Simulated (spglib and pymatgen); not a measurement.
Space group Pbcm (No. 57); a = 5.581 Å, b = 8.169 Å, c = 13.370 Å, α = β = γ = 90.00°

| atom | site | symmetry | x | y | z |
|---|---|---|---|---|---|
| Ce | 4d | ..m | 0.6374 | 0.2587 | 0.2500 |
| Ce | 8e | 1 | 0.1635 | 0.3984 | 0.0966 |
| Ga | 4d | ..m | 0.1323 | 0.1074 | 0.2500 |
| Ga | 4c | 2.. | 0.6661 | 0.2500 | 0.0000 |
| Rh | 8e | 1 | 0.3784 | 0.0346 | 0.0935 |

Question: Do the factor-group analysis of the Γ-point phonons.

Answer: Point group mmm, 28 atoms in the primitive cell, 84 modes. Γ = 11Ag + 12B1g + 10B2g + 9B3g + 9Au + 10B1u + 12B2u + 11B3u. Acoustic: B1u + B2u + B3u. IR active: 9B1u + 11B2u + 10B3u. Raman active: 11Ag + 12B1g + 10B2g + 9B3g. Silent: 9Au. (Labels as in phonopy's character tables, standard setting.)

Question: Can this crystal be polar, piezoelectric or chiral, and how many independent tensor components has it?

Answer: 
```
Item                                                                                   Result
------------------------  -------------------------------------------------------------------
Point group                                                                               mmm
Centre of inversion                                                                       yes
Chiral (Sohncke) group                                                                     no
Spontaneous polarisation                                                            forbidden
Dielectric tensor                                       3 independent; non-zero ε11, ε22, ε33
Piezoelectric tensor                                                                 all zero
Elastic tensor            9 independent; non-zero C11, C12, C13, C22, C23, C33, C44, C55, C66
```

(Cartesian frame: a along x, b in the xy plane; Voigt indices.)

Coordinates from mp-1213977 of the Materials Project (computed, not measured). (spglib and pymatgen; tolerance 0.01 Å.)
